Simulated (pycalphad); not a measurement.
# Phase fractions of Cu-70.83Mg-2.778Al (wt.%)

CALPHAD calculation (pycalphad, COST 507 light-alloy database (1999)), 1 atm. The database dates from 1999; later assessments differ in places, in temperatures and in the compounds included. Phase fractions are per mole of atoms. Kinetics are ignored, which matters at the lower temperatures.

```json
[
 {"T (K)": "825", "liquid": "1.000", "hcp": "-", "LAVES_C15": "-", "CUMG2": "-"},
 {"T (K)": "775", "liquid": "0.566", "hcp": "0.351", "LAVES_C15": "0.082", "CUMG2": "-"},
 {"T (K)": "725", "liquid": "-", "hcp": "0.700", "LAVES_C15": "0.152", "CUMG2": "0.148"},
 {"T (K)": "675", "liquid": "-", "hcp": "0.698", "LAVES_C15": "0.150", "CUMG2": "0.152"},
 {"T (K)": "625", "liquid": "-", "hcp": "0.695", "LAVES_C15": "0.148", "CUMG2": "0.157"},
 {"T (K)": "575", "liquid": "-", "hcp": "0.693", "LAVES_C15": "0.146", "CUMG2": "0.161"},
 {"T (K)": "525", "liquid": "-", "hcp": "…", "LAVES_C15": "…", "CUMG2": "…"},
 {"T (K)": "475", "liquid": "-", "hcp": "0.689", "LAVES_C15": "0.142", "CUMG2": "0.169"},
 {"T (K)": "425", "liquid": "-", "hcp": "…", "LAVES_C15": "…", "CUMG2": "…"},
 {"T (K)": "375", "liquid": "-", "hcp": "0.685", "LAVES_C15": "0.138", "CUMG2": "0.178"}
]
```

Q: What belongs in the gaps?

A: 
- 525, hcp: 0.691
- 525, LAVES_C15: 0.144
- 525, CUMG2: 0.165
- 425, hcp: 0.687
- 425, LAVES_C15: 0.140
- 425, CUMG2: 0.173

Database names, with the compositions (at.%) that they take in these runs: LAVES_C15: Cu 45-47 Mg 33 Al 19-22; CUMG2: Mg 67 Cu 33.
